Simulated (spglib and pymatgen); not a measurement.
**Eu3Ti2O7 in I4/mmm**

Space group I4/mmm (No. 139); a = 3.926 Å, b = 3.926 Å, c = 20.275 Å, α = 90.00°, β = 90.00°, γ = 90.00°

```csv
atom,site,symmetry,x,y,z
Eu,4e,4mm,0.0000,0.0000,0.3157
Eu,2b,4/mmm,0.0000,0.0000,0.5000
Ti,4e,4mm,0.0000,0.0000,0.0979
O,8g,2mm.,0.0000,0.5000,0.0965
O,4e,4mm,0.0000,0.0000,0.1972
O,2a,4/mmm,0.0000,0.0000,0.0000
```

In the conventional cell, repeated periodically, the Eu atom at (0.0000, 0.0000, 0.5000) of the first cell is removed; no atom relaxes.

Problem. What space group results, and how do the sites split?

Solution. Tetragonal, point group 4/mmm (order 16, from 16), Pearson symbol tP23. (No energy is implied.) Sites in one of the equivalent settings:

Space group P4/mmm (No. 123); a = b = 3.926 Å, c = 20.275 Å, α = β = γ = 90.00°

| atom | site | symmetry | x | y | z |
|---|---|---|---|---|---|
| Eu | 2g | 4mm | 0.0000 | 0.0000 | 0.3157 |
| Eu | 2h | 4mm | 0.5000 | 0.5000 | 0.1843 |
| Eu | 1c | 4/mmm | 0.5000 | 0.5000 | 0.0000 |
| Ti | 2g | 4mm | 0.0000 | 0.0000 | 0.0979 |
| Ti | 2h | 4mm | 0.5000 | 0.5000 | 0.4021 |
| O | 4i | 2mm. | 0.0000 | 0.5000 | 0.0965 |
| O | 4i | 2mm. | 0.0000 | 0.5000 | 0.4035 |
| O | 2g | 4mm | 0.0000 | 0.0000 | 0.1972 |
| O | 2h | 4mm | 0.5000 | 0.5000 | 0.3028 |
| O | 1a | 4/mmm | 0.0000 | 0.0000 | 0.0000 |
| O | 1d | 4/mmm | 0.5000 | 0.5000 | 0.5000 |

Structure: Materials Project mp-1212973, relaxed with DFT. Analysis: spglib and pymatgen, 0.01 Å.
